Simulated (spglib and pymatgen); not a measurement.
Space group P-31c (No. 163); a = b = 7.238 Å, c = 13.141 Å, α = β = 90.00°, γ = 120.00°

| atom | site | symmetry | x | y | z |
|---|---|---|---|---|---|
| Na | 4f | 3.. | 0.6667 | 0.3333 | 0.0335 |
| Na | 2a | 3.2 | 0.0000 | 0.0000 | 0.2500 |
| Sc | 2c | 3.2 | 0.3333 | 0.6667 | 0.2500 |
| Br | 12i | 1 | 0.0427 | 0.3640 | 0.1299 |

Problem. Do the factor-group analysis of the Γ-point phonons.

Solution. Point group -3m, 20 atoms in the primitive cell, 60 modes. Γ = 4A1g + 6A2g + 10Eg + 4A1u + 6A2u + 10Eu. Acoustic: A2u + Eu. IR active: 5A2u + 9Eu. Raman active: 4A1g + 10Eg. Silent: 6A2g + 4A1u. (Labels as in phonopy's character tables, standard setting.)

Structure: Materials Project mp-29417, relaxed with DFT. (spglib and pymatgen; tolerance 0.01 Å.)
